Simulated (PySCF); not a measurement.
Gas-phase reaction: 2 SiF4.NH3 + SiF4 ⇌ N2 + 3 SiF2 + 6 HF

Computed with PySCF (xtb for GFN2) and rigid-rotor harmonic-oscillator thermochemistry at 1 bar. † marks an energy on the PBE0/def2-TZVP geometry and frequencies; other levels use their own. All species are closed-shell singlets. Adducts (SiF4.NH3) have no counterpoise correction, and HF, PBE, BLYP, B3LYP and PBE0 lack dispersion. SiF4.NH3: computed as isolated molecules; such fragments, hydroxides, amides, oligomers or adducts are transient or little studied in the gas.

HF/def2-TZVP† gives ΔH°(298 K) = 1461 kJ.

What do GFN2-xTB, PBE/def2-SVP, ωB97M-V/def2-TZVP† give?

GFN2-xTB: 1687 kJ; PBE/def2-SVP: 1461 kJ; ωB97M-V/def2-TZVP†: 1460 kJ. For scale, ΔH°(298 K) is 1461 kJ at this level, 1460 kJ at ωB97M-V/def2-TZVP†, and runs from 1277 to 1687 kJ over the 19 levels computed.
